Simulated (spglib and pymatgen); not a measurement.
## Ce3Ga: one structure

Space group P6₃/mmc (No. 194); a = b = 6.7421 Å, c = 5.0818 Å, α = β = 90.00°, γ = 120.00°

```json
[
 {"atom": "Ce", "site": "6h", "symmetry": "mm2", "x": "0.1798", "y": "0.3596", "z": "0.2500"},
 {"atom": "Ga", "site": "2d", "symmetry": "-6m2", "x": "0.6667", "y": "0.3333", "z": "0.2500"}
]
```

**Question.** Which lines does a powder of this crystal give with Cu Kα1 radiation (λ = 1.54056 Å)?

**Answer.** Simulated powder pattern, Cu Kα1, λ = 1.54056 Å (kinematic, ideal powder, no thermal factors, no anomalous dispersion; the 30 strongest lines at most, above 1 %, up to 2θ = 90°):

```tsv
2θ (°)	I/Imax (%)	hkl
23.18	11	(1 0 -1 1)
26.42	1.9	(1 1 -2 0)
30.60	25	(2 0 -2 0)
35.29	24	(0002)
35.43	100	(2 0 -2 1)
40.86	4.5	(2 1 -3 0)
47.39	15	(2 0 -2 2)
50.15	3.8	(3 0 -3 1)
54.39	17	(2 2 -4 0)
55.07	3.7	(2 1 -3 2)
63.43	18	(2 0 -2 3)
63.70	2.5	(4 0 -4 0)
66.52	19	(2 2 -4 2)
66.60	14	(4 0 -4 1)
72.98	3.1	(3 2 -5 1)
74.15	1.2	(3 0 -3 3)
74.65	2.6	(0004)
74.97	3.1	(4 0 -4 2)
77.11	1.9	(4 1 -5 1)
81.09	1.3	(3 2 -5 2)
82.54	1.3	(5 0 -5 0)
82.79	2.9	(2 0 -2 4)
88.31	6.6	(4 0 -4 3)
88.55	2.0	(4 2 -6 0)
88.79	1.1	(2 1 -3 4)
```

Coordinates from mp-1183742 of the Materials Project (computed, not measured). (spglib and pymatgen; tolerance 0.01 Å.)
